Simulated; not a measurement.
System: HfSeS (1T monolayer).

The cell holds 3 atoms: 1 Hf, 1 S and 1 Se. Cell: a = 3.681 Å, b = 3.681 Å, c = 29.300 Å, α = 90.0°, β = 90.0°, γ = 120.0°. Vacuum lies along c.

```xyz
3
Lattice="3.6814 0.0000 0.0000 -1.8407 3.1882 0.0000 0.0000 0.0000 29.3000" Properties=species:S:1:pos:R:3
Hf    0.0000    0.0000   14.7659
S     0.0000    2.1255   16.1643
Se    1.8407    1.0627   13.1357
```

The structure was relaxed with PBE-D3(BJ). In the band run's own cell and settings the largest force is 0.08 eV/Å. The runs that relaxed it are not among those shown. Spin-orbit coupling is left out unless a run names it.

Gaps computed with an electronic-structure code without a self-energy: PBE 0.74 eV, PBE+SOC 0.62 eV and HSE06 1.48 eV.

What gap should G0W0 on PBE give (6×6×1 mesh, 507 empty bands, screening to 75 eV, PAW set soft_1 files)?

About 1.71 eV: on its mesh the run moves the gap from 0.74 eV by +0.96 eV. Among the scalar-relativistic levels given, HSE06 is nearest (−0.23 eV). Spin-orbit coupling is not in that value; its −0.13 eV at the PBE level would bring it to about 1.58 eV. Bands and cutoff are finite, so the gap is not at the basis limit. The miss can reach some tenths of an eV and take either sign; the mesh is an error of its own. The mesh in the plane is coarse for a sheet; gap and any exciton binding can still move on denser ones. The many-body steps are scalar-relativistic: spin-orbit coupling is not in them.

Measured cost of this study's runs, whether or not they are used above (HfSeS, 3 atoms, k-mesh 6×6×1, cutoff 420 eV), all on 4 threads of Arm Neoverse V1, shared host:

| run | level | empty bands | screening cutoff | frequencies | wall time |
| --- | --- | --- | --- | --- | --- |
| SCF and bands | PBE | – | – | – | 5.9 s |
| G0W0 | PBE | 507 | 75 eV | contour deformation | 6.7 min |
| SCF and bands | HSE06 | – | – | – | 87 s |
| SCF and bands | PBE, spin-orbit | – | – | – | 20 s |

[Paths, hosts, dates, memory and timing lines, banners, echoed tables and standing remarks are left out of the program output.]

[Logs are printed without paths, hosts, clocks, repeated set-up lines and the standing remarks that a program may print on its own settings, such as how far it seeks lower states.]

[Runs of the session that timed out or met a known fault of the program may be left out.]

[Cells called generated may have been cut or substituted from an entry of the Crystallography Open Database or the Materials Project.]

[Hosts, paths, dates, database ids (printed as entryN), source tags and the programs' standing remarks are cut or masked in the printed files.]
